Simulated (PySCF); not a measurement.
C₂H₁₁FSi₃, SMILES F[C@@H]([SiH3])[SiH2]C[SiH3].

The structure is a stationary point at B3LYP-D3(BJ)/def2-SVP. The structure was generated by enumeration; whether it is a known compound was not checked. The values are those of a single conformer.

Two levels are set side by side: TDA-PBE/def2-SVPD (PySCF) and TDA-ωB97X/def2-SVPD (PySCF). Vertical, same geometry. The lowest singlet is HOMO→LUMO 96 % with PBE and HOMO→LUMO 35 %, HOMO→LUMO+2 22 %, HOMO→LUMO+1 18 %, HOMO→LUMO+6 7 % with the other functional; states are paired by order. Differences are taken from unrounded values.

```
quantity                              TDA-PBE
------------------------------------  -------
lowest singlet excitation (eV)           6.05
lowest triplet excitation (TDA) (eV)     5.67
```

Q: These are the TDA-PBE values. What does TDA-ωB97X give? (Estimate from the structure and the level; the computed values follow.)

A: 
```
quantity                              TDA-ωB97X  TDA-PBE minus TDA-ωB97X
------------------------------------  ---------  -----------------------
lowest singlet excitation (eV)             7.23                    -1.18
lowest triplet excitation (TDA) (eV)       6.62                    -0.95
```

A lower first singlet is the usual sign of a functional without exact exchange. Differences between two approximate levels are no errors against the true value.

Rough cost on one machine, each run with all the roots and properties that it gave: TDA-ωB97X against TDA-PBE about 8 times.
